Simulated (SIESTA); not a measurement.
# Relaxation of the atoms of Cr₂Ni (P1, 6 atoms in the cell) at several settings

```
Cr2Ni
1.0
    0.00000     3.28151     3.28151
    3.28151     0.00000     3.28151
    3.28151     3.28151     0.00000
Cr Ni
4 2
Direct
  0.13590   0.12638   0.64419
  0.11096   0.62125   0.13530
  0.13691   0.11679   0.11622
  0.61644   0.12798   0.11980
  0.74861   0.76468   0.73156
  0.50118   0.49292   0.50294
```

Base: GGA PBEsol, numerical atomic orbitals DZP, PseudoDojo PBEsol standard norm-conserving potentials (rewritten from UPF to PSML) in SIESTA. Its settings: XC.functional = GGA; XC.authors = PBEsol; potentials = PseudoDojo PBEsol standard; PAO.BasisSize = DZP; PAO.EnergyShift = 0.01 Ry; MeshCutoff = 400 Ry; kgrid.MonkhorstPack = 5 5 5; OccupationFunction = MP; OccupationMPOrder = 0; ElectronicTemperature = 1160.45 K; MaxSCFIterations = 150; SCF.Mixer.Method = Pulay; SCF.Mixer.Weight = 0.1; SCF.Mixer.History = 6; SCF.DM.Tolerance = 1.0E-04. Starting volume 11.78 Å³ per atom.

Each line gives the change from the base single point and the result:

- atoms moved at random; SCF.DM.Tolerance: 1.0E-04 → default; SCF.DM.Converge: default → false; SCF.H.Converge: default → false; SCF.FreeE.Converge: default → true; SCF.FreeE.Tolerance: default → 1.0E-03 eV; MD.TypeOfRun: default → Broyden; MD.Steps: default → 40; MD.MaxForceTol: default → 0.03 eV/Ang: pressure -12.98 GPa; largest force (vector length) 0.010 eV/Å; relaxation steps 22; free energy against the base single point -25.9 meV/atom.
- atoms moved at random; MD.TypeOfRun: default → Broyden; MD.Steps: default → 40; MD.MaxForceTol: default → 0.1 eV/Ang: pressure -13.24 GPa; largest force (vector length) 0.111 eV/Å; relaxation steps 5; free energy against the base single point -24.6 meV/atom.
- atoms moved at random; MD.TypeOfRun: default → Broyden; MD.Steps: default → 40; MD.MaxForceTol: default → 0.005 eV/Ang: pressure -12.98 GPa; largest force (vector length) 0.006 eV/Å; relaxation steps 14; free energy against the base single point -25.9 meV/atom.

The starting cell comes from a database of computed structures (which also holds hypothetical and non-ambient phases and stackings), without a prior relaxation at this level. Its atoms were displaced at random from the sites of space group no. 227. Spin polarisation is off. Values carry the incompleteness of an atom-centred basis. In the base run, forces exceed 1 eV/Å.
